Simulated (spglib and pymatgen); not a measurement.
```cif
data_Br48Si24
_chemical_formula_sum 'Si24 Br48'
_space_group_name_H-M_alt 'C2/c'
_space_group_IT_number 15
_space_group_name_Hall '-C 2yc'
_cell_length_a 18.69196
_cell_length_b 10.27291
_cell_length_c 14.66110
_cell_angle_alpha 90.000
_cell_angle_beta 110.005
_cell_angle_gamma 90.000
loop_
_atom_site_label
_atom_site_type_symbol
_atom_site_symmetry_multiplicity
_atom_site_Wyckoff_symbol
_atom_site_fract_x
_atom_site_fract_y
_atom_site_fract_z
_atom_site_occupancy
Si1 Si 8 f 0.34500 0.10250 0.07790 1
Si2 Si 8 f 0.21710 0.03860 0.00420 1
Si3 Si 8 f 0.37300 0.29540 0.00940 1
Br1 Br 8 f 0.36340 0.13580 0.23360 1
Br2 Br 8 f 0.19530 0.12450 0.58980 1
Br3 Br 8 f 0.20090 0.02140 0.35320 1
Br4 Br 8 f 0.12700 0.25510 0.13760 1
Br5 Br 8 f 0.48550 0.36990 0.10090 1
Br6 Br 8 f 0.07980 0.44460 0.43860 1
```

Which lines does a powder of this crystal give with Fe Kα radiation (λ = 1.93735 Å)?

Simulated powder pattern, Fe Kα, λ = 1.93735 Å (kinematic, ideal powder, no thermal factors, no anomalous dispersion; the 30 strongest lines at most, above 1 %, up to 2θ = 90°):

| 2θ (°) | I/Imax (%) | hkl |
|---|---|---|
| 12.67 | 22 | (200) |
| 13.70 | 38 | (-1 1 1) |
| 16.17 | 24 | (002) |
| 21.01 | 19 | (-3 1 1) |
| 25.49 | 14 | (400) |
| 27.60 | 43 | (-2 2 2)+(-3 1 3) |
| 31.12 | 18 | (312) |
| 32.07 | 21 | (-2 2 3) |
| 32.46 | 40 | (222) |
| 32.55 | 100 | (-4 2 1) |
| 32.87 | 80 | (023) |
| 33.74 | 18 | (420) |
| 33.89 | 98 | (510) |
| 33.97 | 44 | (-4 0 4) |
| 34.84 | 48 | (-5 1 3) |
| 35.05 | 39 | (131) |
| 36.40 | 46 | (-1 3 2) |
| 37.18 | 42 | (114) |
| 37.47 | 18 | (511) |
| 37.70 | 19 | (-3 3 1) |
| 37.75 | 17 | (313) |
| 38.26 | 18 | (330) |
| 38.97 | 27 | (-3 3 2) |
| 40.55 | 22 | (-3 1 5) |
| 40.93 | 16 | (-1 1 5) |
| 46.89 | 14 | (-2 0 6) |
| 56.99 | 18 | (-4 4 4)+(-1 5 1) |
| 58.51 | 13 | (-9 1 4) |
| 60.29 | 20 | (-4 2 7) |
| 68.93 | 17 | (046) |

The structure is the DFT-relaxed one (GGA, GGA+U or r2SCAN) of Materials Project entry mp-1195825. Analysis: spglib and pymatgen, 0.01 Å.
